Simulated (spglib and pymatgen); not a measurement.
# Zr2(SeS)3: one structure

```cif
data_S3Se3Zr2
_chemical_formula_sum 'Zr2 Se3 S3'
_space_group_name_H-M_alt 'Pm'
_space_group_IT_number 6
_space_group_name_Hall 'P -2y'
_cell_length_a 5.42199
_cell_length_b 3.73122
_cell_length_c 9.60829
_cell_angle_alpha 90.000
_cell_angle_beta 96.213
_cell_angle_gamma 90.000
loop_
_atom_site_label
_atom_site_type_symbol
_atom_site_symmetry_multiplicity
_atom_site_Wyckoff_symbol
_atom_site_fract_x
_atom_site_fract_y
_atom_site_fract_z
_atom_site_occupancy
Zr1 Zr 1 b 0.72260 0.50000 0.34430 1
Zr2 Zr 1 a 0.27950 0.00000 0.65830 1
Se1 Se 1 a 0.47780 0.00000 0.16820 1
Se2 Se 1 b 0.24110 0.50000 0.44600 1
Se3 Se 1 a 0.76100 0.00000 0.55710 1
S1 S 1 b 0.12200 0.50000 0.82170 1
S2 S 1 a 0.89160 0.00000 0.18710 1
S3 S 1 b 0.50450 0.50000 0.81730 1
```

### Question
Which lines does a powder of this crystal give with Cu Kα radiation (λ = 1.54184 Å)?

### Answer
Simulated powder pattern, Cu Kα, λ = 1.54184 Å (kinematic, ideal powder, no thermal factors, no anomalous dispersion; the 30 strongest lines at most, above 1 %, up to 2θ = 90°):

| 2θ (°) | d (Å) | I/Imax (%) | hkl |
|---|---|---|---|
| 9.26 | 9.552 | 100 | (001) |
| 16.45 | 5.390 | 7.0 | (100) |
| 18.00 | 4.928 | 20 | (-1 0 1) |
| 19.77 | 4.491 | 7.5 | (101) |
| 30.40 | 2.940 | 74 | (012) |
| 33.24 | 2.695 | 7.7 | (200) |
| 33.56 | 2.670 | 13 | (-2 0 1) |
| 35.58 | 2.523 | 14 | (201) |
| 35.75 | 2.512 | 17 | (112) |
| 36.46 | 2.464 | 9.0 | (-2 0 2) |
| 37.12 | 2.422 | 11 | (013) |
| 39.52 | 2.281 | 18 | (-1 1 3) |
| 41.33 | 2.185 | 5.9 | (210) |
| 41.59 | 2.172 | 15 | (-2 1 1) |
| 42.14 | 2.144 | 14 | (113) |
| 43.06 | 2.101 | 8.2 | (104) |
| 43.28 | 2.090 | 16 | (211) |
| 44.04 | 2.056 | 8.3 | (-2 1 2) |
| 46.44 | 1.955 | 4.2 | (203) |
| 46.74 | 1.943 | 7.5 | (-1 1 4) |
| 48.82 | 1.866 | 15 | (020) |
| 48.82 | 1.865 | 6.1 | (-1 0 5) |
| 52.53 | 1.742 | 6.1 | (105) |
| 52.86 | 1.732 | 4.3 | (213)+(301) |
| 58.78 | 1.571 | 4.2 | (311) |
| 60.54 | 1.529 | 4.8 | (-2 2 1) |
| 61.85 | 1.500 | 5.4 | (221) |
| 67.10 | 1.395 | 4.4 | (124) |
| 74.52 | 1.273 | 4.3 | (125)+(-4 1 1) |
| 79.66 | 1.204 | 4.5 | (032) |

Structure: Materials Project mp-1215597, relaxed with DFT. By spglib and pymatgen, symprec 0.01 Å.
